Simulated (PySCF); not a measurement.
Gas-phase reaction: Si₂H₅ + 2 OH → 2 H₂SiO + 3 H

Energies from PySCF (xtb for GFN2), thermal terms from the rigid-rotor harmonic-oscillator model, ideal gas at 1 bar. † marks an energy on the PBE0/def2-TZVP geometry and frequencies; other levels use their own. MP2 freezes the core. Open shells (unrestricted): Si₂H₅ (multiplicity 2), OH (multiplicity 2), H (multiplicity 2); the rest are closed-shell singlets. GFN2 has no spin-polarisation term. Spin-orbit splitting is ignored; it lowers the true energy and changes the entropy of OH. Si₂H₅, H₂SiO: computed as isolated molecules; such fragments, hydroxides, amides, oligomers or adducts are transient or little studied in the gas. MP2 isn't extrapolated to the basis-set limit.

HF/def2-TZVP† gives ΔH°(298 K) = 276 kJ.

Question: What do GFN2-xTB, MP2/def2-TZVPP†, PBE0/def2-SVP† give?

Answer: GFN2-xTB: -366 kJ; MP2/def2-TZVPP†: 60 kJ; PBE0/def2-SVP†: 226 kJ. For scale, ΔH°(298 K) is 276 kJ at this level, 150 kJ at ωB97M-V/def2-TZVP†, and runs from -366 to 299 kJ over the 20 levels computed.
